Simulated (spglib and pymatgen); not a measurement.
## Rb(CoAs)2 structure problem

Given:

```
Rb(CoAs)2
1.0
   -1.87824     1.87824     7.14273
    1.87824    -1.87824     7.14273
    1.87824     1.87824    -7.14273
Rb Co As
1 2 2
Direct
  0.00000   0.00000   0.00000
  0.75000   0.25000   0.50000
  0.25000   0.75000   0.50000
  0.34152   0.34152   0.00000
  0.65848   0.65848   0.00000
```

Task: Find the space group, the conventional cell and the occupied Wyckoff positions.

Result: Tetragonal, point group 4/mmm, Pearson symbol tI10; the primitive cell holds 5 atoms. Sites, in one of the equivalent choices of origin:

Space group I4/mmm (No. 139); a = b = 3.756 Å, c = 14.285 Å, α = β = γ = 90.00°

| atom | site | symmetry | x | y | z |
|---|---|---|---|---|---|
| Rb | 2a | 4/mmm | 0.0000 | 0.0000 | 0.0000 |
| Co | 4d | -4m2 | 0.0000 | 0.5000 | 0.2500 |
| As | 4e | 4mm | 0.0000 | 0.0000 | 0.3415 |

Coordinates from mp-1207142 of the Materials Project (computed, not measured). Worked out with spglib and pymatgen to 0.01 Å.
